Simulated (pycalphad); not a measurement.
## Phase fractions of Al-83Ti (at.%)

CALPHAD calculation (pycalphad, COST 507 light-alloy database (1999)), 1 atm. The data set is of 1999 and partly superseded. Phase fractions are per mole of atoms. Diffusion is slow at the low end, where real alloys seldom reach equilibrium.

```tsv
T (°C)	liquid	bcc	hcp	ALM_D019
902	-	-	1.000	-
827	-	-	…	…
752	-	-	0.637	0.363
677	-	-	0.532	0.468
602	-	-	0.467	0.533
527	-	-	0.431	0.569
452	-	-	0.414	0.586
377	-	-	…	…
302	-	-	0.412	0.588
227	-	-	0.415	0.585
```

Task: What belongs in the gaps?

Result: 
- 827, hcp: 0.803
- 827, ALM_D019: 0.197
- 377, hcp: 0.410
- 377, ALM_D019: 0.590

Database names, with the compositions (at.%) that they take in these runs: ALM_D019: Ti 77-79 Al 21-23.
